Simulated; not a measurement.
Input for the program: R-wB97X-V/def2-TZVPPD on PH3 (SMILES P) with ghost functions, monomers drawn apart or pushed together. Files ending in .json are basis or fitting sets from the Basis Set Exchange.

Input for the program:
```yaml
crystal:
  periodic: [false, false, false]
  atoms:
    - {symbol: P, position_ang: [-0.15490341, 0.32333647, 0.75781657]}
    - {symbol: H, position_ang: [-0.75203740, -0.80812252, 0.15114797]}
    - {symbol: H, position_ang: [-0.80977409, 1.25746452, -0.08037512]}
    - {symbol: H, position_ang: [1.01898219, 0.26709143, -0.03168653]}
basis:
  gaussian:
    orbitals: def2-TZVPPD.json
    ghost_atoms:
      - {symbol: C, position_ang: [-0.15693120, -0.93661236, 5.64556944]}
      - {symbol: O, position_ang: [-0.50298044, 0.38530481, 5.27255544]}
      - {symbol: H, position_ang: [-0.75563394, -1.68808516, 5.11669848]}
      - {symbol: H, position_ang: [-0.35563884, -1.03302490, 6.71267680]}
      - {symbol: H, position_ang: [0.90433881, -1.15301334, 5.47342028]}
      - {symbol: H, position_ang: [-0.35564389, 0.47699176, 4.32137079]}
hamiltonian:
  xc: {name: wB97X-V}
scf: {lower_state_search: off}
```

It printed:

```
WARN dft: RAYON_NUM_THREADS=2 ignored (pool sized by the plan → 2); use --threads N
Functional definition: wB97X-V
these checks for a lower state are left out or cut short: stability, starts, cluster_reference, orbital_swaps, neighbouring_geometries, increment
integrals: 0.17 GiB planned
1048 factors; their error is unknown
integrals: 0.20 GiB planned
349 factors; integrals over basis functions are off by at most 4.1e-5 eV
mean field: 1.40 GiB planned
mean field evaluation 1: about -9335.8855 eV, gradient 7.0e0 eV
mean field evaluation 2: about -9336.0894 eV, gradient 3.2e0 eV
mean field evaluation 4: about -9336.1186 eV, gradient 1.8e-1 eV
mean field evaluation 8: about -9336.1238 eV, gradient 3.6e-2 eV
mean field -9336.12381532 eV, -343.0962219611 hartree, gradient 7.9e-6 eV, S^2 0.000000; 0 other end points of the search recorded, 0 dependent functions left out
reference -9336.12381344 eV, -343.0962218920 hartree; 9, 9 occupied and 235, 235 virtual orbitals, 1048 factors
Total energy: -9336.12381344 eV, -343.0962218920 hartree
Checks for a lower state left out: stability, starts, cluster_reference, orbital_swaps, neighbouring_geometries, increment
```

Self-consistency was reached.

Cost: very roughly 8 core-seconds.
